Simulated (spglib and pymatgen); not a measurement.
```
CELL_PARAMETERS angstrom
      6.65146    -2.01697     0.00000
      6.65146     2.01697     0.00000
     -1.21676     0.00000     6.87330
ATOMIC_POSITIONS crystal
  Ce 0.00000 0.00000 0.00000
  Sm 0.24963 0.24963 0.74994
  Sm 0.75037 0.75037 0.25006
  Sm 0.50000 0.50000 0.50000
  S  0.62708 0.62708 0.87225
  S  0.37292 0.37292 0.12775
  S  0.87421 0.87421 0.62212
  S  0.12579 0.12579 0.37788
```

### Question
Give it as an XYZ file.

### Answer

```xyz
8
Lattice="6.6515 -2.0170 0.0000 6.6515 2.0170 0.0000 -1.2168 0.0000 6.8733" Properties=species:S:1:pos:R:3 pbc="T T T"
Ce     0.0000     0.0000     0.0000
Sm     2.4083     0.0000     5.1546
Sm     9.6778     0.0000     1.7187
Sm     6.0431     0.0000     3.4367
S      7.2807     0.0000     5.9952
S      4.8055     0.0000     0.8781
S     10.8726     0.0000     4.2760
S      1.2136     0.0000     2.5973
```

Structure: Materials Project mp-1226571, relaxed with DFT. Analysis: spglib and pymatgen, 0.01 Å.
